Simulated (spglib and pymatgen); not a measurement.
# HfAl$_{5}$Ni$_{2}$ in I4/mmm

Space group I4/mmm (No. 139); a = b = 3.9802 Å, c = 14.3986 Å, α = β = γ = 90.00°

```json
[
 {"atom": "Hf", "site": "2a", "symmetry": "4/mmm", "x": "0.0000", "y": "0.0000", "z": "0.0000"},
 {"atom": "Al", "site": "8g", "symmetry": "2mm.", "x": "0.0000", "y": "0.5000", "z": "0.1474"},
 {"atom": "Al", "site": "2b", "symmetry": "4/mmm", "x": "0.0000", "y": "0.0000", "z": "0.5000"},
 {"atom": "Ni", "site": "4e", "symmetry": "4mm", "x": "0.0000", "y": "0.0000", "z": "0.2401"}
]
```

Problem. Describe the stacking of atomic layers parallel to (001) and the surface mesh of an ideal cut.

Solution. Surface mesh 3.980 Å × 3.980 Å, angle 90.0°, area 15.84 Å². The stacking repeats (up to a lateral shift) every 7.199 Å. Layers (atoms within 0.1 Å grouped), per mesh:

```tsv
layer	height (Å)	atoms	gap to next (Å)
1	0.00	Al2	1.33
2	1.33	Ni	0.29
3	1.62	Ni	1.33
4	2.95	Al2	2.12
5	5.08	Al Hf	2.12
```

Structure: Materials Project mp-1025457, relaxed with DFT. By spglib and pymatgen, symprec 0.01 Å.
